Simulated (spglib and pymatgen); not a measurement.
## CrCoGe: a form to analyse

```
CELL_PARAMETERS angstrom
      4.10051     0.00000     0.00000
     -2.05026     3.55115     0.00000
      0.00000     0.00000     5.10418
ATOMIC_POSITIONS crystal
  Cr 0.00000 0.00000 0.00000
  Cr 0.00000 0.00000 0.50000
  Co 0.66667 0.33333 0.75000
  Co 0.33333 0.66667 0.25000
  Ge 0.33333 0.66667 0.75000
  Ge 0.66667 0.33333 0.25000
```

**Question.** Give it as an XYZ file.

**Answer.** 
```xyz
6
Lattice="4.1005 0.0000 0.0000 -2.0503 3.5511 0.0000 0.0000 0.0000 5.1042" Properties=species:S:1:pos:R:3 pbc="T T T"
Cr     0.0000     0.0000     0.0000
Cr     0.0000     0.0000     2.5521
Co     2.0503     1.1837     3.8281
Co     0.0000     2.3674     1.2760
Ge     0.0000     2.3674     3.8281
Ge     2.0503     1.1837     1.2760
```

Structure: Materials Project mp-10394, relaxed with DFT. (spglib and pymatgen; tolerance 0.01 Å.)
